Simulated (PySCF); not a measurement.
C3H5NO, SMILES N#CCCO. Atoms are numbered in the order given.

```xyz
10

N      2.5302     0.2501     0.4030
C      1.4773    -0.1329     0.1130
C      0.1342    -0.5704    -0.2373
C     -0.9433     0.4645     0.1146
O     -2.2216    -0.0115    -0.1753
H      0.1099    -0.7893    -1.3184
H     -0.0895    -1.5138     0.2855
H     -0.9087     0.6649     1.1962
H     -0.7165     1.4204    -0.3943
H     -2.3431    -0.0088    -1.1303
```
Charge 0, spin multiplicity 1.

Geometry: PBE0-D3(BJ)/def2-SVP. The values are those of a single conformer.

Calculation: PBE/def2-TZVP (PySCF).

ESP charges are fitted to the potential on shells at 1.4 to 2.0 van der Waals radii. Atomic charges (e):

| atom | Löwdin | ESP fit | meta-Löwdin | IAO |
|---|---|---|---|---|
| N1 | 0.07 | -0.45 | -0.22 | -0.24 |
| C2 | -0.21 | 0.31 | 0.10 | 0.13 |
| C3 | (withheld) | -0.22 | -0.25 | -0.32 |
| C4 | (withheld) | 0.25 | 0.01 | -0.05 |
| O5 | 0.01 | -0.61 | -0.51 | -0.53 |
| H6 | (withheld) | 0.11 | 0.14 | 0.17 |
| H7 | (withheld) | 0.13 | 0.16 | 0.19 |
| H8 | (withheld) | 0.07 | 0.13 | 0.16 |
| H9 | (withheld) | 0.00 | 0.10 | 0.13 |
| H10 | 0.17 | 0.40 | 0.34 | 0.36 |

### Question
Fill in the missing entries. (An estimate is asked for; the answer gives what the named calculation found.)

### Answer

- C3, Löwdin: -0.26
- C4, Löwdin: -0.36
- H6, Löwdin: 0.16
- H7, Löwdin: 0.17
- H8, Löwdin: 0.14
- H9, Löwdin: 0.12

Computed Mayer and Wiberg (Löwdin basis) orders of the bonds:
| bond | Mayer | Wiberg |
|---|---|---|
| N1–C2 | 3.12 | 3.33 |
| C2–C3 | 0.98 | 1.32 |
| C3–C4 | 0.97 | 1.20 |
| C4–O5 | 1.08 | 1.65 |
| C3–H6 | 0.92 | 0.81 |
| C3–H7 | 0.92 | 0.81 |
| C4–H8 | 0.94 | 0.87 |
| C4–H9 | 0.96 | 0.87 |
| O5–H10 | 0.90 | 1.02 |
